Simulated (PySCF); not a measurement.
Gas-phase reaction: N₂ + 4 SiH₄ = 2 H₃SiNH₂ + Si₂H₆

Computed with PySCF and rigid-rotor harmonic-oscillator thermochemistry at 1 bar. † marks an energy on the PBE0/def2-TZVP geometry and frequencies. All species are closed-shell singlets. B3LYP is the form with VWN-RPA correlation. H₃SiNH₂: computed as isolated molecules; such fragments, hydroxides, amides, oligomers or adducts are transient or little studied in the gas.

```json
[
 {"level": "B3LYP/def2-TZVP†", "ΔH°(298 K), kJ": "[?]"},
 {"level": "HF/def2-TZVP†", "ΔH°(298 K), kJ": "-61"},
 {"level": "PBE0/def2-SVP†", "ΔH°(298 K), kJ": "[?]"},
 {"level": "LDA/def2-TZVP†", "ΔH°(298 K), kJ": "-255"},
 {"level": "ωB97X-V/def2-TZVP†", "ΔH°(298 K), kJ": "-141"}
]
```

**Question.** Complete the blanks.

**Answer.** 
- B3LYP/def2-TZVP†, ΔH°(298 K), kJ: -117
- PBE0/def2-SVP†, ΔH°(298 K), kJ: -153
